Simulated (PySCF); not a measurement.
Gas-phase reaction: 2 SiCl2 + 3 H ⇌ H3SiSiCl3 + Cl

Method: PySCF energies plus ideal-gas RRHO corrections (1 bar). † marks an energy on the PBE0/def2-TZVP geometry and frequencies. CCSD(T) freezes the core. Open shells (unrestricted): H (multiplicity 2), Cl (multiplicity 2, electronic degeneracy 6); the rest are closed-shell singlets. Spin-orbit splitting is ignored; it lowers the true energy and changes the entropy of Cl. B3LYP is the form with VWN-RPA correlation. H3SiSiCl3: computed as isolated molecules; such fragments, hydroxides, amides, oligomers or adducts are transient or little studied in the gas. CCSD(T) isn't extrapolated to the basis-set limit. The harmonic model lacks anharmonicity and excited electronic states, which grow with temperature; levels with a mode under 35 cm⁻¹ are left out. Internal rotation in H3SiSiCl3 is treated as a harmonic vibration of one conformer, which makes the entropy rough.

| level | ΔE electronic, kJ | ΔH°(298 K), kJ | ΔS°(298 K), J/K | ΔG°(800 K), kJ |
|---|---|---|---|---|
| B3LYP/def2-TZVP† | -681 | -628 | -363 | -333 |
| CCSD(T)/def2-SVP† | -695 | -642 | -363 | -347 |
| HF/def2-TZVP† | -628 | -575 | -363 | -280 |
| M06-2X/def2-TZVP† | -672 | -620 | -363 | -325 |
| PBE0/def2-SVP† | -687 | -635 | -363 | -340 |
| r2SCAN/def2-TZVP† | -707 | -655 | -363 | -360 |
ΔH° is lowest at r2SCAN/def2-TZVP† and highest at HF/def2-TZVP†. No reference value is set beside these.
